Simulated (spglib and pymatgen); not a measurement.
DyAlSi: one structure

```
CELL_PARAMETERS angstrom
     -2.04753     2.04753     7.24790
      2.04753    -2.04753     7.24790
      2.04753     2.04753    -7.24790
ATOMIC_POSITIONS crystal
  Dy 0.12404 0.62404 0.50000
  Dy 0.37404 0.37404 0.00000
  Al 0.95778 0.95778 0.00000
  Al 0.70778 0.20778 0.50000
  Si 0.54318 0.04318 0.50000
  Si 0.79318 0.79318 0.00000
```

Task: Compute the reciprocal basis b1, b2, b3 (a_i·b_j = 2π δ_ij).

Result: rows in 1/Å:
```
0.0000  1.5343  0.4334
1.5343  0.0000  0.4334
1.5343  1.5343  0.0000
```

Zone volume 2.041 Å⁻³.

Task: Reduce the Γ-centred 16×16×16 Monkhorst–Pack mesh by symmetry and time reversal: how many points are left?

Result: 349 of 4096.

Task: Which high-symmetry points and path would a band plot use?

Result: This is not unique; one that fits is the path of Hinuma et al. (seekpath, lattice type tI2): Γ–X, X–P, P–N, N–Γ, Γ–M, M–S, S_0–Γ, X–R, G–M.

```
point       k1      k2       k3
-----  -------  ------  -------
Γ       0.0000  0.0000   0.0000
X       0.0000  0.0000   0.5000
P       0.2500  0.2500   0.2500
N       0.0000  0.5000   0.0000
M       0.5000  0.5000  -0.5000
S       0.2700  0.7300  -0.2700
S_0    -0.2700  0.2700   0.2700
R      -0.0399  0.0399   0.5000
G       0.5000  0.5000  -0.0399
```

The structure is the DFT-relaxed one (GGA, GGA+U or r2SCAN) of Materials Project entry mp-1225273. Analysis: spglib and pymatgen, 0.01 Å.
